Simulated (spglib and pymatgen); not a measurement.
Space group Immm (No. 71); a = 4.157 Å, b = 8.446 Å, c = 15.818 Å, α = β = γ = 90.00°

| atom | site | symmetry | x | y | z |
|---|---|---|---|---|---|
| Dy | 4j | mm2 | 0.5000 | 0.0000 | 0.2046 |
| Dy | 4h | m2m | 0.5000 | 0.2396 | 0.0000 |
| Ni | 8l | m.. | 0.0000 | 0.2507 | 0.1486 |
| Ge | 8l | m.. | 0.0000 | 0.1580 | 0.3045 |
| Ge | 4j | mm2 | 0.0000 | 0.5000 | 0.0795 |
| Ge | 4i | mm2 | 0.0000 | 0.0000 | 0.0772 |

Task: Expand the sites to the full conventional cell.

Result: 32 atoms, in fractional coordinates:

```json
[
 {"atom": "Dy", "x": "0.0000", "y": "0.5000", "z": "0.2954"},
 {"atom": "Dy", "x": "0.0000", "y": "0.5000", "z": "0.7046"},
 {"atom": "Dy", "x": "0.5000", "y": "0.0000", "z": "0.2046"},
 {"atom": "Dy", "x": "0.5000", "y": "0.0000", "z": "0.7954"},
 {"atom": "Dy", "x": "0.0000", "y": "0.2604", "z": "0.5000"},
 {"atom": "Dy", "x": "0.0000", "y": "0.7396", "z": "0.5000"},
 {"atom": "Dy", "x": "0.5000", "y": "0.2396", "z": "0.0000"},
 {"atom": "Dy", "x": "0.5000", "y": "0.7604", "z": "0.0000"},
 {"atom": "Ni", "x": "0.0000", "y": "0.2507", "z": "0.1486"},
 {"atom": "Ni", "x": "0.0000", "y": "0.2507", "z": "0.8514"},
 {"atom": "Ni", "x": "0.0000", "y": "0.7493", "z": "0.1486"},
 {"atom": "Ni", "x": "0.0000", "y": "0.7493", "z": "0.8514"},
 {"atom": "Ni", "x": "0.5000", "y": "0.2493", "z": "0.3514"},
 {"atom": "Ni", "x": "0.5000", "y": "0.2493", "z": "0.6486"},
 {"atom": "Ni", "x": "0.5000", "y": "0.7507", "z": "0.3514"},
 {"atom": "Ni", "x": "0.5000", "y": "0.7507", "z": "0.6486"},
 {"atom": "Ge", "x": "0.0000", "y": "0.1580", "z": "0.3045"},
 {"atom": "Ge", "x": "0.0000", "y": "0.1580", "z": "0.6955"},
 {"atom": "Ge", "x": "0.0000", "y": "0.8420", "z": "0.3045"},
 {"atom": "Ge", "x": "0.0000", "y": "0.8420", "z": "0.6955"},
 {"atom": "Ge", "x": "0.5000", "y": "0.3420", "z": "0.1955"},
 {"atom": "Ge", "x": "0.5000", "y": "0.3420", "z": "0.8045"},
 {"atom": "Ge", "x": "0.5000", "y": "0.6580", "z": "0.1955"},
 {"atom": "Ge", "x": "0.5000", "y": "0.6580", "z": "0.8045"},
 {"atom": "Ge", "x": "0.0000", "y": "0.5000", "z": "0.0795"},
 {"atom": "Ge", "x": "0.0000", "y": "0.5000", "z": "0.9205"},
 {"atom": "Ge", "x": "0.5000", "y": "0.0000", "z": "0.4205"},
 {"atom": "Ge", "x": "0.5000", "y": "0.0000", "z": "0.5795"},
 {"atom": "Ge", "x": "0.0000", "y": "0.0000", "z": "0.0772"},
 {"atom": "Ge", "x": "0.0000", "y": "0.0000", "z": "0.9228"},
 {"atom": "Ge", "x": "0.5000", "y": "0.5000", "z": "0.4228"},
 {"atom": "Ge", "x": "0.5000", "y": "0.5000", "z": "0.5772"}
]
```

The structure is the DFT-relaxed one (GGA, GGA+U or r2SCAN) of Materials Project entry mp-638084. Analysis: spglib and pymatgen, 0.01 Å.
